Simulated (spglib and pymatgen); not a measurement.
```cif
data_La8Mg16
_chemical_formula_sum 'La8 Mg16'
_space_group_name_H-M_alt 'Fd-3m :1'
_space_group_IT_number 227
_space_group_name_Hall 'F 4d 2 3 -1d'
_cell_length_a 8.78361
_cell_length_b 8.78361
_cell_length_c 8.78361
_cell_angle_alpha 90.000
_cell_angle_beta 90.000
_cell_angle_gamma 90.000
loop_
_atom_site_label
_atom_site_type_symbol
_atom_site_symmetry_multiplicity
_atom_site_Wyckoff_symbol
_atom_site_fract_x
_atom_site_fract_y
_atom_site_fract_z
_atom_site_occupancy
La1 La 8 b 0.50000 0.50000 0.50000 1
Mg1 Mg 16 c 0.12500 0.12500 0.12500 1
```

Question: Compute the powder pattern for Cu Kα radiation (λ = 1.54184 Å).

Answer: Simulated powder pattern, Cu Kα, λ = 1.54184 Å (kinematic, ideal powder, no thermal factors, no anomalous dispersion; the 30 strongest lines at most, above 1 %, up to 2θ = 90°):

```tsv
2θ (°)	d (Å)	I/Imax (%)	hkl
17.49	5.071	54	(111)
28.75	3.105	95	(220)
33.85	2.648	100	(311)
35.40	2.536	5.4	(222)
41.11	2.196	6.8	(400)
44.99	2.015	15	(331)
50.93	1.793	38	(422)
54.27	1.690	34	(511)+(333)
59.54	1.553	23	(440)
62.56	1.485	11	(531)
67.43	1.389	16	(620)
70.27	1.339	12	(533)
71.21	1.324	1.9	(622)
74.90	1.268	1.7	(444)
77.63	1.230	6.2	(711)+(551)
82.11	1.174	19	(642)
84.78	1.144	21	(731)+(553)
89.20	1.098	3.7	(800)
```

The structure is the DFT-relaxed one (GGA, GGA+U or r2SCAN) of Materials Project entry mp-1909. Worked out with spglib and pymatgen to 0.01 Å.
